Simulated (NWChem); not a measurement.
Isomers of C$_{3}$H$_{3}$NOSi, each optimised at PBE0/def2-SVP with NWChem, gas phase unless a solvent is named. Flexible species stand in one conformer each, which need not be the lowest.  Relative energies count from the lowest isomer at each level and are electronic, without zero-point energy, on those geometries. Shieldings are non-relativistic GIAO values without spin-orbit effects.

A: N#CC1=C[SiH2]O1
B: C#C[SiH2]OC#N
C: C#C[SiH2]N=C=O
D: N#CC1=CO[SiH2]1

| quantity | A | B | C | D |
|---|---|---|---|---|
| relative energy, PBE0/def2-SVP (kcal/mol) | ___ | 31.4 | 0.0 | 7.7 |
| relative energy, B3LYP/def2-TZVP (kcal/mol) | ___ | 27.1 | 0.0 | 12.6 |
| relative energy, BLYP/def2-TZVP (kcal/mol) | ___ | 27.1 | 0.0 | 13.7 |
| dipole (D), PBE0/def2-SVP | ___ | 4.92 | 2.29 | 3.87 |
| 29Si shift against tetramethylsilane, PBE0/pcSseg-1 (ppm) | ___ | -31.4 | -77.2 | 24.2 |

Task: What belongs in the gaps?

Result: 
- relative energy, PBE0/def2-SVP (kcal/mol), A: 15.0
- relative energy, B3LYP/def2-TZVP (kcal/mol), A: 19.2
- relative energy, BLYP/def2-TZVP (kcal/mol), A: 20.3
- dipole (D), PBE0/def2-SVP, A: 4.48
- 29Si shift against tetramethylsilane, PBE0/pcSseg-1 (ppm), A: 20.2
